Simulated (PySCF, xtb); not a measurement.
C₂H₆As, SMILES C[As]C, multiplicity 2.

Geometry: B3LYP-D3(BJ)/def2-SVP. The isomer is the one that the SMILES or the coordinates give; other isomers of the formula were not compared.

Level of theory: IEF-PCM-M06-2X/def2-SVP run with PySCF 2.14.0.

The values are the electrostatic part of the solvation free energy, E(continuum) − E(gas) at the gas-phase geometry, in a cavity of scaled van der Waals radii (PySCF's table); cavitation and dispersion terms are not included. The dipole moment in vacuum is 1.15 D.

Q: Estimate the values in water (ε = 78.36), N,N-dimethylformamide (ε = 37.22), diethylether (ε = 4.24). (An estimate is asked for; the answer gives what the named calculation found.)

A: 
| solvent | ε | ΔG(elec) (kcal/mol) | dipole (D) |
|---|---|---|---|
| water | 78.36 | -1.4 | 1.57 |
| N,N-dimethylformamide | 37.22 | -1.3 | 1.56 |
| diethylether | 4.24 | -0.9 | 1.42 |

For comparison, GFN2-xTB/ALPB(water) (xtb, at the GFN2-xTB geometry, all terms of that model) gives -0.9 kcal/mol.
